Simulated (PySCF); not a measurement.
Gas-phase reaction: AlH + 2 HCl ⇌ AlH₃ + 2 Cl

Method: PySCF energies plus ideal-gas RRHO corrections (1 bar). † marks an energy on the PBE0/def2-TZVP geometry and frequencies; other levels use their own. MP2 and CCSD(T) freeze the core. 6-31G* has spherical d functions here. Open shells (unrestricted): Cl (multiplicity 2); the rest are closed-shell singlets. Spin-orbit splitting is ignored; it lowers the true energy and changes the entropy of Cl. AlH₃: computed as isolated molecules; such fragments, hydroxides, amides, oligomers or adducts are transient or little studied in the gas. MP2 isn't extrapolated to the basis-set limit. CCSD(T) isn't extrapolated to the basis-set limit.

MP2/def2-TZVPP† gives ΔH°(298 K) = 311 kJ.

Problem. What do HF/6-31G*, CCSD(T)/def2-TZVPP†, HF/def2-TZVP† give?

Solution. HF/6-31G*: 119 kJ; CCSD(T)/def2-TZVPP†: 299 kJ; HF/def2-TZVP†: 154 kJ. For scale, ΔH°(298 K) is 311 kJ at this level, 311 kJ at ωB97M-V/def2-TZVP†, and runs from 110 to 383 kJ over the 20 levels computed.
